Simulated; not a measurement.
**Bethe-Salpeter calculation for BaNaBiWO6 (F-43m)**

Wanted: the optical gap of BaNaBiWO6 (F-43m), as against its quasiparticle gap.

Calculated with an electronic-structure code; G0W0 and the Bethe-Salpeter equation on PBE, plane waves, PAW.

### 1. The starting structure

Symmetry: F-43m, No. 216, cubic system. Conventional cell: a = 8.565 Å, b = 8.565 Å, c = 8.565 Å, α = 90.00°, β = 90.00°, γ = 90.00°. Nearest to Na lie 12 O at 3.04 Å. Ba has 12 O at 3.04 Å nearest. Bi has 6 O at 2.35 Å nearest. Nearest to W lie 6 O at 1.94 Å. O has 1 W at 1.94 Å and 1 Bi at 2.35 Å and 2 Ba at 3.04 Å and 2 Na at 3.04 Å nearest. Farther neighbours and most contacts between anions are not listed.

Coordinates:

```cif
data_structure
_symmetry_space_group_name_H-M 'P 1'
_symmetry_Int_Tables_number 1
_cell_length_a 6.0565
_cell_length_b 6.0565
_cell_length_c 6.0565
_cell_angle_alpha 60.000
_cell_angle_beta 60.000
_cell_angle_gamma 60.000
_cell_volume 157.09
loop_
_atom_site_label
_atom_site_type_symbol
_atom_site_fract_x
_atom_site_fract_y
_atom_site_fract_z
_atom_site_occupancy
Na1 Na 0.75000 0.75000 0.75000 1
Ba2 Ba 0.25000 0.25000 0.25000 1
Bi3 Bi 0.00000 0.00000 0.00000 1
W4 W 0.50000 0.50000 0.50000 1
O5 O 0.72618 0.27382 0.27382 1
O6 O 0.27382 0.72618 0.72618 1
O7 O 0.72618 0.72618 0.27382 1
O8 O 0.27382 0.27382 0.72618 1
O9 O 0.27382 0.72618 0.27382 1
O10 O 0.72618 0.27382 0.72618 1
```

The cell is the Materials Project's (PBE, PBE+U or r2SCAN) relaxed one; the ions were relaxed with PBE or PBE+U in the database cell. Spin-orbit coupling is left out unless a step names it.

### 2. The shift of the conduction bands

G0W0 replaces the xc potential by the self-energy, built once from these orbitals. Only a window of levels is corrected, while the sums run over the empty bands that the input names. This step takes PAW set soft_1 files.

This step: G0W0 on PBE, plane waves, PAW; PAW set soft_1.

input.yaml

```yaml
crystal:
  lattice:
    - [0.0, 4.28260784, 4.28260784]
    - [4.28260784, 0.0, 4.28260784]
    - [4.28260784, 4.28260784, 0.0]
  atoms:
    - { symbol: Na, position: [0.75, 0.75, 0.75] }
    - { symbol: Ba, position: [0.25, 0.25, 0.25] }
    - { symbol: Bi, position: [0.0, 0.0, 0.0] }
    - { symbol: W, position: [0.5, 0.5, 0.5] }
    - { symbol: O, position: [0.7261785325, 0.2738214675, 0.2738214675] }
    - { symbol: O, position: [0.2738214675, 0.7261785325, 0.7261785325] }
    - { symbol: O, position: [0.7261785325, 0.7261785325, 0.2738214675] }
    - { symbol: O, position: [0.2738214675, 0.2738214675, 0.7261785325] }
    - { symbol: O, position: [0.2738214675, 0.7261785325, 0.2738214675] }
    - { symbol: O, position: [0.7261785325, 0.2738214675, 0.7261785325] }
kpoints:
  mp_grid: { grid: [4, 4, 4] }
hamiltonian:
  xc: pbe
  pseudopotentials: { kind: paw, paw: { folder: soft_1 } }
scf:
  occupations: { method: fixed }
gw:
  n_empty_bands: 861
  ecut_chi: 180.0
  qp_bands: [v3, c3]
  qp_kpoints: band_edges
  screening: { model: contour_deformation }
```

Started as:

```bash
$ dft run input.yaml --threads 2 --pin off --max-ram 92160MiB --backend cuda --events-out ev --progress --plain --runs-dir out --devices 1 --max-vram 13GiB
```

Numbers of over 12 decimals in the logs are rounded to 6 here.

The program printed:

```text
GPUs: using 1 of 1 available (devices: 1).
Engine: dft, x86_64-unknown-linux-gnu
Pseudopotentials: kind: paw
Pseudopotential: Na, paw, valence charge 9, recommended cutoff 420 eV (normal), soft_1/Na.paw
Pseudopotential: Ba, paw, valence charge 10, recommended cutoff 420 eV (normal), soft_1/Ba.paw
Pseudopotential: Bi, paw, valence charge 15, recommended cutoff 420 eV (normal), soft_1/Bi.paw
Pseudopotential: W, paw, valence charge 14, recommended cutoff 420 eV (normal), soft_1/W.paw
Pseudopotential: O, paw, valence charge 6, recommended cutoff 420 eV (normal), soft_1/O.paw
Functional definition: PBE
  parameter kappa = 0.804
  parameter beta = 0.066725
  exchange = pbe_x(kappa = kappa, mu = beta*pi^2/3)
  correlation = pbe_c(beta = beta)
device memory: the entry about to start is reckoned to put 2.6 GiB on a device that reports 48.5 GiB free (of which the cap on the GPU budget leaves the run 13.0 GiB)
GPU FFT provider: cuFFT
GPU libraries: cuBLAS 13.8.2, cuFFT 12.4.0, cuSOLVER 12.3.4
Crystal: 10 atoms, lattice volume = 157.092 Å³
Basis set: ecut = 420 eV, 3119 PW (Γ)
Bands: 52, of which v1, the nominal top of the filled ones, is band 42 counted from 1 (41 counted from 0)
Symmetry: 24 space group operations
Space group: F-43m (ITA 216), of the structure as read, at distance tolerance 5.4e-5 Å
k-points: 8 of 64 (time reversal used)
Non-local potential: Na, projectors of the file, l = 0: 3, l = 1: 2, l = 2: 1
Non-local potential: Ba, projectors of the file, l = 0: 3, l = 1: 2, l = 2: 2, l = 3: 2
Non-local potential: Bi, projectors of the file, l = 0: 2, l = 1: 2, l = 2: 2, l = 3: 1
[...]
k-point 7: bands = [... 38 lower, 6.7904, 7.1180, 7.2542, 7.4230, 10.8447, 11.0259, 11.5072, 12.2669, ... 6 higher]
--- G₀W₀: contour deformation, 7 samples at zero and on the imaginary axis and 2 off it, 64 q-points, 861 empty bands' worth ---
  eigenvalues of the whole cell's RPA ε∞ on this k-mesh (on a slab, of 1 + 4πα/V) = 5.4814, 5.4814, 5.4814; static W/v taken at q = 0 is 0.182436
  bands read: the sum over 903 bands ends inside a degenerate multiplet in 3 slots, whose members it reads at an even weight; the widest, k=0: bands 902 to 904 (counted from 1) at 2/3 each
  gw.qp_kpoints: band_edges: 8 of 8 stored k-points solved, in 1 pass; an edge of the gap read off the rows below is read off those points alone
    ik  band        ε_KS         Σx   Σc(E_QP)       V_xc       Z   E_QP_lin       E_QP  E_QP is
     0    40      7.5137   -25.7188     4.6271   -20.5734  0.7062     6.9897     6.9954  root
     0    41      7.5137   -25.7188     4.6271   -20.5734  0.7062     6.9897     6.9954  root
     0    42      7.5137   -25.7188     4.6271   -20.5734  0.7062     6.9897     6.9954  root
     0    43     10.8038   -14.8376    -4.4511   -19.8741  0.7587    11.3947    11.3893  root
     0    44     10.8038   -14.8376    -4.4511   -19.8741  0.7587    11.3947    11.3893  root
     0    45     10.8038   -14.8376    -4.4511   -19.8741  0.7587    11.3947    11.3893  root
     1    40      7.2832   -25.3068     4.6200   -20.1421  0.7056     6.7319     6.7385  root
     1    41      7.4062   -25.5736     4.6638   -20.3767  0.7050     6.8668     6.8730  root
[...]
7    42      7.4230   -25.6693     3.2945   -21.8881  0.7371     6.9323     6.9364  root
     7    43     10.8447   -14.5387    -4.4629   -19.5936  0.7600    11.4421    11.4366  root
     7    44     11.0259   -15.5334    -4.4494   -20.6146  0.7513    11.6643    11.6577  root
     7    45     11.5072   -16.6985    -4.7190   -22.1296  0.7348    12.2294    12.2192  root
[key lines of the parts left out:]
SCF converged after 11 iterations
Free energy (F): -33631.451809 eV
Fermi energy:    8.341269 eV
```

Wall time 56 s (1 × NVIDIA H100 80GB HBM3 (shared by 6 runs) with 2 threads of AMD EPYC 7R13 (Zen 3), shared host); peak memory 2.8 GiB.

This step gave:

* bands summed: 903
* RPA ε∞ on this mesh (eigenvalues): 5.481, 5.481, 5.481
* plane waves in the screening matrix: 869
* q-points in the mesh: 64
* G0W0 gap on the mesh: 2.951 eV
* k of the valence top: 0, 0, -0.5
* k of the conduction bottom: 0, 0, -0.5
* starting gap on the mesh: 2.013 eV
* Z at the valence top: 0.7501
* Z at the conduction bottom: 0.7769
* least direct G0W0 gap on the computed points: 2.951 eV

The gap on the mesh goes from 2.01 eV to 2.95 eV, a correction of +0.94 eV. Between the two edge states, bare exchange in place of the xc potential would open the gap by 7.83 eV, and correlation takes back 6.89 eV.

The least gap on the mesh changes by +0.938 eV; this is taken as a rigid shift (scissors) of the empty bands in the next step.

### 3. Excitons and spectrum

Light makes an electron and a hole together. The Bethe-Salpeter equation adds their screened attraction and their exchange, in a window of bands around the gap. The screening is rebuilt for this mesh, statically, with 255 empty bands and 150 eV, which need not match the G0W0 run that gave the shift.

This step: Bethe-Salpeter equation with static RPA screening on PBE, plane waves, PAW; PAW set soft_1.

Edit input.yaml of step 2 so:

```diff
@@ -24,6 +24,14 @@
 gw:
-  n_empty_bands: 861
-  ecut_chi: 180.0
-  qp_bands: [v3, c3]
-  qp_kpoints: band_edges
-  screening: { model: contour_deformation }
+  n_empty_bands: 255
+  ecut_chi: 150
+  qp_bands: [v1, c1]
+  qp_kpoints: []
+  bse:
+    transition_bands: [v18, c7]
+    qp_source: scissors
+    spin: both
+    broadening: 0.15
+    e_max: 9
+    de: 0.1
+    n_excitons: 12
+    scissors: 0.938
```

The program printed:

```text
GPUs: using 1 of 1 available (devices: 1).
[...]
GPU FFT provider: cuFFT
GPU libraries: cuBLAS 13.8.2, cuFFT 12.4.0, cuSOLVER 12.3.4
Crystal: 10 atoms, lattice volume = 157.092 Å³
Basis set: ecut = 420 eV, 3119 PW (Γ)
Bands: 52, of which v1, the nominal top of the filled ones, is band 42 counted from 1 (41 counted from 0)
[... 1 set-up line left out ...]
[...]
k-points: 8 of 64 (time reversal used)
[...]
GPU buffer pool allocated for 91125 grid points (all kernels)
[...]
SCF iter   1: F=—  HF=-33635.621008 eV  |F-HF|=—  |Δ(HF+E_count)|=         —  Δρ=7.33e-2  dr2=1.52e1  ethr=3.10e-3  ⟨swp⟩=5.2  Hψ=1388  notcnv=0  defer=53
[...]
SCF iter  11: F=-33631.451809 eV  HF=-33631.451809 eV  |F-HF|=5.87e-9  |Δ(HF+E_count)|=   5.52e-8  Δρ=1.60e-6  dr2=7.91e-9  ethr=1.19e-10  ⟨swp⟩=11.8  Hψ=1659  notcnv=0
SCF 1 converged in 11 iterations: F = -33631.451809 eV  dr2 = 7.91e-9
[...]
NSCF: frozen V_eff on 8 k-points
[...]
G₀W₀ screening: q 1/8
[... further progress lines ...]
BSE kernel: spin channel 1/2
BSE solve: spin channel 1/2
BSE kernel: spin channel 2/2
BSE solve: spin channel 2/2
[...]
SCF converged after 11 iterations
Free energy (F): -33631.451809 eV
[...]
Internal energy: -33631.451809 eV  (E = F + TS)
E sigma→0 (E₀):  -33631.451809 eV
Fermi energy:    8.341269 eV
[...]
--- Band table (eV; the first three rows and the last of 8) ---
  k-point 0: bands = [... 38 lower, 6.6664, 7.5137, 7.5137, 7.5137, 10.8038, 10.8038, 10.8038, 12.1962, ... 6 higher]
  k-point 1: bands = [... 38 lower, 7.2832, 7.2832, 7.4062, 7.6584, 10.6273, 10.8897, 10.8897, 12.3621, ... 6 higher]
  k-point 2: bands = [... 38 lower, 7.0105, 7.0105, 7.2663, 8.3413, 10.3538, 10.8685, 10.8685, 12.3424, ... 6 higher]
  k-point 7: bands = [... 38 lower, 6.7904, 7.1180, 7.2542, 7.4230, 10.8447, 11.0259, 11.5072, 12.2669, ... 6 higher]
--- G₀W₀: static screening alone, 64 q-points, 255 empty bands' worth ---
[...]
no quasiparticle row is asked (gw.qp_kpoints: []): no self-energy is formed
--- BSE, the full Hamiltonian: transition bands 25..49 (1-based), QP source scissors Δ = 0.9380 eV, η = 0.1500 eV ---
  direct gap over the transition bands E_g = 2.9506 eV
  independent-particle ε₂ (isotropic): the first peak in photon energy that reaches 0.5 of the largest value on the photon grid stands at 5.0000 eV
  singlet: D = 8064 transitions (at most N_k N_v N_c = 64·18·7), matrices of 43.39 MB by symmetry, their asymmetry as assembled 9.83e-13
    solver: dense (8064 poles)
    ε₂ (isotropic): the first peak in photon energy that reaches 0.5 of the largest value on the photon grid stands at 4.4000 eV
    lowest excitons Ω (binding E_g − Ω): Ω1 = 2.6354 eV (0.3152 eV) Ω2 = 2.6354 eV (0.3152 eV) Ω3 = 2.6354 eV (0.3152 eV)
  triplet (exchange-off; dark — its exciton energies are the physical product): D = 8064 transitions (at most N_k N_v N_c = 64·18·7), matrices of 43.39 MB by symmetry, their asymmetry as assembled 9.83e-13
    solver: dense (8064 poles)
[...]
```

The job ended after 36 s (1 × NVIDIA H100 80GB HBM3 (shared by 6 runs) with 2 threads; peak memory 2.2 GiB).

Numbers from this step:

```
RPA ε∞ on this mesh (eigenvalues)                              : 5.488, 5.488, 5.488
lowest singlet exciton                                         : 2.635 eV
binding of the lowest state below the direct gap               : 0.3152 eV
first strong exciton (over a fiftieth of the strongest listed) : 2.635 eV
direct gap of the transition levels                            : 2.951 eV
transitions in the window                                      : 8064
lowest triplet exciton                                         : 2.607 eV
triplet binding                                                : 0.3435 eV
```

The binding is 0.91 times the screened Coulomb term of one mesh cell (0.34 eV), so it is not shown settled.

The lowest singlet stands at 2.635 eV, 0.315 eV under the least direct gap on its mesh.

Singlet. Lines of the exciton spectrum (strongest = 100):

```csv
position (eV),lines merged,label,"weight, relative"
2.635,3,binding 0.315 eV,40
2.639,1,binding 0.311 eV,0.0
3.090,3,0.139 eV above the gap,0.0
3.135,2,0.184 eV above the gap,0.0
3.145,3,0.194 eV above the gap,100
```

Labels count from the least direct gap. A state built on deeper or higher bands can be bound though it lies near or above that gap.

Lorentzian half-width 0.15 eV; transition window only. Limits: finite bands, cutoff and mesh; no spin-orbit coupling; exciton not shown settled in the k mesh. Table of ε₂ by photon energy; read off at these points:

| photon energy (eV) | BSE xx=yy=zz | no interaction, no local fields xx=yy=zz |
| --- | --- | --- |
| 0.00 | 0 | 0 |
| 0.30 | 0.0161 | 0.00914 |
| 0.60 | 0.0332 | 0.0187 |
| 0.90 | 0.0526 | 0.0291 |
| 1.20 | 0.0762 | 0.0411 |
| 1.60 | 0.120 | 0.0610 |
| 1.90 | 0.171 | 0.0812 |
| 2.20 | 0.263 | 0.110 |
| 2.50 | 0.566 | 0.160 |
| 2.80 | 0.790 | 0.317 |
| 3.10 | 1.80 | 0.453 |
| 3.40 | 2.33 | 0.981 |
| 3.70 | 3.54 | 1.29 |
| 4.00 | 9.77 | 1.09 |
| 4.30 | 18.1 | 2.29 |
| 4.40 | 18.6 | 2.65 |
| 4.70 | 7.29 | 5.66 |
| 5.00 | 5.58 | 12.5 |
| 5.30 | 4.57 | 8.89 |
| 5.60 | 3.22 | 9.60 |
| 5.90 | 3.38 | 7.93 |
| 6.20 | 2.87 | 6.14 |
| 6.50 | 2.02 | 4.86 |
| 6.80 | 2.03 | 3.72 |
| 7.10 | 1.76 | 2.73 |
| 7.40 | 1.69 | 2.54 |
| 7.80 | 1.45 | 2.03 |
| 8.10 | 0.951 | 2.00 |
| 8.40 | 0.719 | 2.41 |
| 8.70 | 0.685 | 1.83 |
| 9.00 | 0.476 | 1.10 |

Lorentzian half-width 0.15 eV; transition window only. Table of ε₁ by photon energy:

| photon energy (eV) | BSE xx=yy=zz | no interaction, no local fields xx=yy=zz |
| --- | --- | --- |
| 0.0 | 4.48 | 3.94 |
| 0.5 | 4.52 | 3.97 |
| 1.0 | 4.66 | 4.05 |
| 1.5 | 4.93 | 4.19 |
| 2.0 | 5.41 | 4.42 |
| 2.5 | 6.30 | 4.81 |
| 3.0 | 7.56 | 5.28 |
| 3.5 | 8.90 | 5.93 |
| 4.0 | 12.2 | 6.87 |
| 4.5 | -5.56 | 9.37 |
| 5.0 | -2.53 | 6.58 |
| 5.5 | -2.64 | 2.68 |
| 6.0 | -1.70 | -2.19 |
| 6.5 | -1.51 | -2.29 |
| 7.0 | -1.27 | -2.21 |
| 7.5 | -1.15 | -1.48 |
| 8.0 | -1.36 | -1.05 |
| 8.5 | -0.873 | -1.45 |
| 9.0 | -0.809 | -1.42 |

### 4. Summary of results

| Item | Value |
| --- | --- |
| direct gap of the transition levels | 2.951 eV |
| lowest singlet exciton | 2.635 eV (not shown settled in the k mesh) |
| binding of the lowest state below the direct gap | 0.315 eV (not shown settled in the k mesh) |
| first strong exciton (over a fiftieth of the strongest listed) | 2.635 eV (not shown settled in the k mesh) |
| lowest triplet exciton | 2.607 eV (not shown settled in the k mesh) |
| BSE settings | 4×4×4 mesh, bands v18 to c7, scissors 0.938 eV, screening to 150 eV, broadening 0.15 eV |
| known limits | not at the basis limit; no spin-orbit coupling |

What this shows: The lowest singlet lies at 2.635 eV, 0.315 eV below the direct gap of 2.951 eV and is bright. The lowest triplet lies 28 meV below the lowest singlet; electron-hole exchange lifts the singlet. Averaged over the axes and within the window, the tallest peak of ε₂ lies at 5.0 eV without the electron-hole interaction and at 4.4 eV with it (not always the same feature), and its height goes from 13 to 19; the share of the area under ε₂ that lies below the direct gap goes from 1 % (broadening alone) to 3 %. One cell of this mesh carries a screened Coulomb term of about 0.34 eV (Madelung constant of a cube times e² over ε∞ and the supercell's size), and the binding is 0.91 times that, so much of it may be the mesh's own, and it is not shown settled. A rigid shift treats all transitions alike. In the G0W0 table the openings from the upper filled bands to the empty bands at the same k run from +0.94 to +1.32 eV (median +1.13), where the shift is +0.94 eV, so peaks stand off by such differences. Screening is static and electronic alone, with no phonons, and the spectrum holds only transitions inside the band window. Where an edge is built on 6p states of lead, bismuth or thallium, scalar-relativistic gaps usually stand too wide, by a few tenths to over one eV. The many-body steps are scalar-relativistic: spin-orbit coupling is not in them.

[Paths, hosts, dates, memory and timing lines, banners, echoed tables and standing remarks are left out of the program output.]

[Logs are printed without paths, hosts, clocks, repeated set-up lines and the standing remarks that a program may print on its own settings, such as how far it seeks lower states.]

[Runs of the session that timed out or met a known fault of the program may be left out.]

[Cells called generated may have been cut or substituted from an entry of the Crystallography Open Database or the Materials Project.]

[Hosts, paths, dates, database ids (printed as entryN), source tags and the programs' standing remarks are cut or masked in the printed files.]
